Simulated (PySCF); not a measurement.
Gas-phase reaction: SiF₃OH + Si₂H₆ + O = 2 H₂O + 3 SiHF

Energies from PySCF, thermal terms from the rigid-rotor harmonic-oscillator model, ideal gas at 1 bar. † marks an energy on the PBE0/def2-TZVP geometry and frequencies; other levels use their own. MP2 freezes the core. 6-31G* has spherical d functions here. Open shells (unrestricted): O (multiplicity 3, electronic degeneracy 9); the rest are closed-shell singlets. Spin-orbit splitting is ignored; it lowers the true energy and changes the entropy of O. SiF₃OH, SiHF: computed as isolated molecules; such fragments, hydroxides, amides, oligomers or adducts are transient or little studied in the gas. MP2 isn't extrapolated to the basis-set limit; its ΔH°(298 K) is 323.0 kJ in def2-SVP and 298.1 kJ in def2-TZVPP. The harmonic model lacks anharmonicity and excited electronic states, which grow with temperature; levels with a mode under 35 cm⁻¹ are left out. Internal rotation in SiF₃OH, Si₂H₆ is treated as a harmonic vibration of one conformer, which makes the entropy rough.

```
level              ΔE electronic, kJ  ΔH°(298 K), kJ  ΔS°(298 K), J/K  ΔG°(1600 K), kJ
-----------------  -----------------  --------------  ---------------  ---------------
HF/6-31G*                        546             547              344               37
HF/def2-TZVP†                    518             518              342               14
M06-2X/def2-TZVP†                300             300              342             -204
MP2/def2-SVP†                    323             323              342             -182
MP2/def2-TZVPP†                  298             298              342             -206
PBE0/def2-TZVP                   322             322              342             -183
```
ΔH° is lowest at MP2/def2-TZVPP† and highest at HF/6-31G*. No reference value is set beside these.
